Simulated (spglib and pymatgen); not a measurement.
# Er$_{2}$Al$_{3}$Ge$_{4}$: one structure

The cell below is in an arbitrary setting: basis, origin, orientation and order of atoms are not standard.

```
CELL_PARAMETERS angstrom
      0.00000     0.00000     7.86761
     -5.99762     0.00000     0.00000
     -2.99881    -7.35992     7.86761
ATOMIC_POSITIONS crystal
  Al 0.60754 0.47271 0.74989
  Al 0.92288 0.50538 0.18455
  Al 0.10754 0.97271 0.74989
  Al 0.29220 0.94004 0.31523
  Al 0.29220 0.44004 0.31523
  Al 0.92288 0.00538 0.18455
  Er 0.79789 0.35894 0.97743
  Er 0.46211 0.85894 0.97743
  Er 0.75297 0.08648 0.52235
  Er 0.41719 0.58648 0.52235
  Ge 0.29010 0.28821 0.11889
  Ge 0.94882 0.26835 0.65861
  Ge 0.52810 0.15721 0.38089
  Ge 0.92498 0.65721 0.38089
  Ge 0.26626 0.67707 0.84117
  Ge 0.68698 0.78821 0.11889
  Ge 0.94882 0.76835 0.65861
  Ge 0.26626 0.17707 0.84117
```

### Question
What is the symmetry of this crystal? Give space group, standard cell and sites.

### Answer
Orthorhombic, point group mmm, Pearson symbol oS36; the primitive cell holds 18 atoms. Sites, in one of the equivalent choices of origin:

Space group Cmce (No. 64); a = 5.9976 Å, b = 14.7198 Å, c = 7.8676 Å, α = 90.00°, β = 90.00°, γ = 90.00°

| atom | site | symmetry | x | y | z |
|---|---|---|---|---|---|
| Er | 8f | m.. | 0.0000 | 0.3862 | 0.0821 |
| Al | 4a | 2/m.. | 0.0000 | 0.0000 | 0.0000 |
| Al | 8e | .2. | 0.2500 | 0.2173 | 0.2500 |
| Ge | 8e | .2. | 0.2500 | 0.0456 | 0.2500 |
| Ge | 8f | m.. | 0.0000 | 0.3155 | 0.4484 |

Coordinates from mp-1188179 of the Materials Project (computed, not measured). Worked out with spglib and pymatgen to 0.01 Å.
